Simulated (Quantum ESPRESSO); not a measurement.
# Collinear magnetic orders of MnZn with Quantum ESPRESSO, part 2 of 2

Aim: find out which collinear order of MnZn costs least.

Quantum ESPRESSO 7.5; PBE; plane waves with SG15 PBE 1.2 potentials, no spin-orbit coupling.

So far, absolute magnetization (μB): step 2 (run 1, typed as ferro +) 3.77.

## (4) Start 3: antiferro q=(1/2,1/2,1/2) +−

This order needs a doubled cell of 4 atoms.

File pw.py:

```python
from ase import Atoms
from ase.calculators.espresso import Espresso, EspressoProfile

atoms = Atoms(['Mn', 'Mn', 'Zn', 'Zn'],
    cell=[[6.14, 0.0, 0.0],
         [3.07, 3.07, 0.0],
         [3.07, 0.0, 3.07]],
    scaled_positions=[[0.0, 0.0, 0.0],
         [0.5, 0.0, 0.0],
         [0.75, 0.5, 0.5],
         [0.25, 0.5, 0.5]],
    pbc=True,
    magmoms=[3.5, -3.5, 0.0, 0.0])
input_data = {
    'control': {'calculation': 'scf', 'prefix': 'pwscf', 'outdir': './tmp', 'disk_io': 'nowf'},
    'system': {'ecutwfc': 70.0, 'ecutrho': 700.0, 'nbnd': 45, 'occupations': 'smearing', 'smearing': 'fd', 'degauss': 0.00999582, 'nspin': 2},
    'electrons': {'conv_thr': 8e-09, 'electron_maxstep': 150, 'mixing_beta': 0.3, 'mixing_mode': 'TF'},
}
atoms.calc = Espresso(
    profile=EspressoProfile(command='mpirun -n 4 pw.x -nk 4', pseudo_dir='pseudo'),
    pseudopotentials={'Zn': 'Zn_ONCV_PBE-1.2.upf', 'Mn': 'Mn_ONCV_PBE-1.2.upf'},
    input_data=input_data,
    kpts=(5, 10, 10),
    koffset=(0, 0, 0))
atoms.get_potential_energy()
energy = atoms.calc.results['free_energy']
print(f'free energy: {energy:.6f} eV')
print('site moments (muB):', atoms.get_magnetic_moments().round(3))
```

The run is started by

```sh
$ OMP_NUM_THREADS=1 python3 pw.py > pw.log
```

The program printed:

```text
     [... lines left out ...]
free energy: -16310.999507 eV
site moments (muB): [ 3.54 -3.54  0.    0.  ]
--- espresso.pwo ---
Program PWSCF v.7.5 starts
     [... lines left out ...]
     number of atoms/cell      =            4
     [... lines left out ...]
     number of electrons       =        70.00
     number of Kohn-Sham states=           45
     kinetic-energy cutoff     =      70.0000  Ry
     charge density cutoff     =     700.0000  Ry
     scf convergence threshold =      8.0E-09
     [... lines left out ...]
     48 Sym. Ops., with inversion, found
     [... lines left out ...]
     number of k points=    28  Fermi-Dirac smearing, width (Ry)=  0.0100
     [... lines left out ...]
     iteration # 13     ecut=    70.00 Ry     beta= 0.30
     [... lines left out ...]
     Magnetic moment per site  (integrated on atomic sphere of radius R)
     atom   1 (R=0.179)  charge= 13.4488  magn=  3.5400
     atom   2 (R=0.179)  charge= 13.4488  magn= -3.5400
     atom   3 (R=0.179)  charge= 18.7817  magn=  0.0000
     atom   4 (R=0.179)  charge= 18.7817  magn=  0.0000
     [... lines left out ...]
     the Fermi energy is    16.0270 ev
!    total energy              =   -1198.83645667 Ry
     estimated scf accuracy    <          6.8E-09 Ry
     smearing contrib. (-TS)   =      -0.01016725 Ry
     [... lines left out ...]
     total magnetization       =    -0.00 Bohr mag/cell
     absolute magnetization    =     7.76 Bohr mag/cell
     convergence has been achieved in  13 iterations
```

Run time: 2.5 min. Hardware: 4 MPI ranks of Intel Xeon Platinum 8259CL at 2.50GHz (Skylake/Cascade Lake), shared host; peak memory 1.1 GiB; 10 min of CPU time.

Spin moment in the atom's sphere by atom:

```
atom  spin moment in the atom's sphere (μB)
 Mn1                                   3.54
 Mn2                                  -3.54
 Zn3                                   0.00
 Zn4                                   0.00
```

Numbers from this step:

```
smearing term TS       : 0.1383 eV
magnetization          : 0 μB
absolute magnetization : 7.763 μB
final state            : antiferromagnetic
```

## (5) Run 4, typed as antiferro q=(0,0,1/2) +−

The cell is doubled to 4 atoms to hold this order.

Changes to pw.py since step 4:

```diff
@@ -4,9 +4,9 @@
 atoms = Atoms(['Mn', 'Mn', 'Zn', 'Zn'],
-    cell=[[6.14, 0.0, 0.0],
-         [3.07, 3.07, 0.0],
-         [3.07, 0.0, 3.07]],
+    cell=[[3.07, 0.0, 0.0],
+         [0.0, 3.07, 0.0],
+         [0.0, 0.0, 6.14]],
     scaled_positions=[[0.0, 0.0, 0.0],
-         [0.5, 0.0, 0.0],
-         [0.75, 0.5, 0.5],
-         [0.25, 0.5, 0.5]],
+         [0.0, 0.0, 0.5],
+         [0.5, 0.5, 0.25],
+         [0.5, 0.5, 0.75]],
     pbc=True,
@@ -22,3 +22,3 @@
     input_data=input_data,
-    kpts=(5, 10, 10),
+    kpts=(10, 10, 5),
     koffset=(0, 0, 0))
```

The run is started by

```sh
$ OMP_NUM_THREADS=1 python3 pw.py > pw.log
```

The program printed:

```text
     [... lines left out ...]
free energy: -16310.836052 eV
site moments (muB): [ 3.483 -3.483 -0.    -0.   ]
--- espresso.pwo ---
Program PWSCF v.7.5 starts
     [... lines left out ...]
     number of atoms/cell      =            4
     [... lines left out ...]
     number of electrons       =        70.00
     number of Kohn-Sham states=           45
     kinetic-energy cutoff     =      70.0000  Ry
     charge density cutoff     =     700.0000  Ry
     scf convergence threshold =      8.0E-09
     [... lines left out ...]
     16 Sym. Ops., with inversion, found
     [... lines left out ...]
     number of k points=    63  Fermi-Dirac smearing, width (Ry)=  0.0100
     [... lines left out ...]
     iteration # 15     ecut=    70.00 Ry     beta= 0.30
     [... lines left out ...]
     Magnetic moment per site  (integrated on atomic sphere of radius R)
     atom   1 (R=0.357)  charge= 13.4691  magn=  3.4829
     atom   2 (R=0.357)  charge= 13.4691  magn= -3.4829
     atom   3 (R=0.357)  charge= 18.7805  magn= -0.0000
     atom   4 (R=0.357)  charge= 18.7805  magn= -0.0000
     [... lines left out ...]
     the Fermi energy is    15.8878 ev
!    total energy              =   -1198.82444292 Ry
     estimated scf accuracy    <          4.8E-09 Ry
     smearing contrib. (-TS)   =      -0.01399399 Ry
     [... lines left out ...]
     total magnetization       =     0.00 Bohr mag/cell
     absolute magnetization    =     7.50 Bohr mag/cell
     convergence has been achieved in  15 iterations
```

The job ended after 2.6 min (4 MPI ranks; peak memory 1 GiB; 10 min of CPU time).

This step gave:

- smearing term TS: 0.1904 eV
- magnetization: 0 μB
- absolute magnetization: 7.498 μB
- final state: antiferromagnetic
- largest moment: 3.483 μB

## (6) Start 5: no spin polarisation

File pw.py:

```python
from ase import Atoms
from ase.calculators.espresso import Espresso, EspressoProfile

atoms = Atoms(['Mn', 'Zn'],
    cell=[[3.07, 0.0, 0.0],
         [0.0, 3.07, 0.0],
         [0.0, 0.0, 3.07]],
    scaled_positions=[[0.0, 0.0, 0.0],
         [0.5, 0.5, 0.5]],
    pbc=True)
input_data = {
    'control': {'calculation': 'scf', 'prefix': 'pwscf', 'outdir': './tmp', 'disk_io': 'nowf'},
    'system': {'ecutwfc': 70.0, 'ecutrho': 700.0, 'nbnd': 25, 'occupations': 'smearing', 'smearing': 'fd', 'degauss': 0.00999582},
    'electrons': {'conv_thr': 4e-09, 'electron_maxstep': 150, 'mixing_beta': 0.3, 'mixing_mode': 'TF'},
}
atoms.calc = Espresso(
    profile=EspressoProfile(command='mpirun -n 4 pw.x -nk 4', pseudo_dir='pseudo'),
    pseudopotentials={'Zn': 'Zn_ONCV_PBE-1.2.upf', 'Mn': 'Mn_ONCV_PBE-1.2.upf'},
    input_data=input_data,
    kpts=(10, 10, 10),
    koffset=(0, 0, 0))
atoms.get_potential_energy()
energy = atoms.calc.results['free_energy']
print(f'free energy: {energy:.6f} eV')
```

The run is started by

```sh
$ OMP_NUM_THREADS=1 python3 pw.py > pw.log
```

The program printed:

```text
     [... lines left out ...]
free energy: -8154.375713 eV
--- espresso.pwo ---
Program PWSCF v.7.5 starts
     [... lines left out ...]
     number of atoms/cell      =            2
     [... lines left out ...]
     number of electrons       =        35.00
     number of Kohn-Sham states=           25
     kinetic-energy cutoff     =      70.0000  Ry
     charge density cutoff     =     700.0000  Ry
     scf convergence threshold =      4.0E-09
     [... lines left out ...]
     48 Sym. Ops., with inversion, found
     [... lines left out ...]
     number of k points=    56  Fermi-Dirac smearing, width (Ry)=  0.0100
     [... lines left out ...]
     iteration # 12     ecut=    70.00 Ry     beta= 0.30
     [... lines left out ...]
     the Fermi energy is    15.2490 ev
!    total energy              =    -599.33561284 Ry
     estimated scf accuracy    <          1.1E-09 Ry
     smearing contrib. (-TS)   =      -0.02124738 Ry
     [... lines left out ...]
     convergence has been achieved in  12 iterations
```

The job ended after 16 s (4 MPI ranks; peak memory 0.43 GiB; 62 s of CPU time).

Numbers from this step:

* smearing term TS: 0.2891 eV
* final state: non-magnetic (no spin polarisation)

## (7) The states side by side

An order is kept where moments of 0.15 μB or more survive with the typed signs; meshes match where a doubled cell samples the same k points as the first cell.

Orders:

```
                       start        final state  typed order kept  energy over the lowest (meV a seeded atom)  largest site moment (μB)  net moment (μB a cell of the first run)  mesh matched  CPU time (s)
                     ferro +      ferromagnetic               yes                                       40.89                     3.444                                    3.433           yes         148.2
  antiferro q=(0,1/2,1/2) +-  antiferromagnetic               yes                                       191.2                     3.481                                        0           yes          1063
antiferro q=(1/2,1/2,1/2) +-  antiferromagnetic               yes                                           0                      3.54                                        0           yes         599.4
    antiferro q=(0,0,1/2) +-  antiferromagnetic               yes                                       81.73                     3.483                                        0           yes         612.1
        no spin polarisation       non-magnetic                 -                                        1124                         0                                        0           yes         61.93
```

## (8) Results

* lowest state found: antiferromagnetic (from antiferro q=(1/2,1/2,1/2) +-)
* largest site moment: 3.54 μB
* next state with moments: ferromagnetic, 40.9 meV a seeded atom higher
* state without moments: 1124 meV a seeded atom higher

In words: Forming the moments gains more than four times the spread of the orders, as local moments do. This is the lowest of 5 collinear or spinless starts, no proof of the ground state. Energies are free energies at an electronic temperature of 1580 K, which lowers moments and differences where the moments are itinerant.

[Logs and program files are shortened in this print: banners, set-up blocks, solver, clock and traceback lines can be left out without a mark of their own.]

[Logs are printed without paths, hosts, clocks, repeated set-up lines and the standing remarks that a program may print on its own settings, such as how far it seeks lower states.]

[Hosts, paths, dates, database ids (printed as entryN), source tags and the programs' standing remarks are cut or masked in the printed files.]

[Where a cell is said to come from a database of computed structures, the database is the Materials Project.]
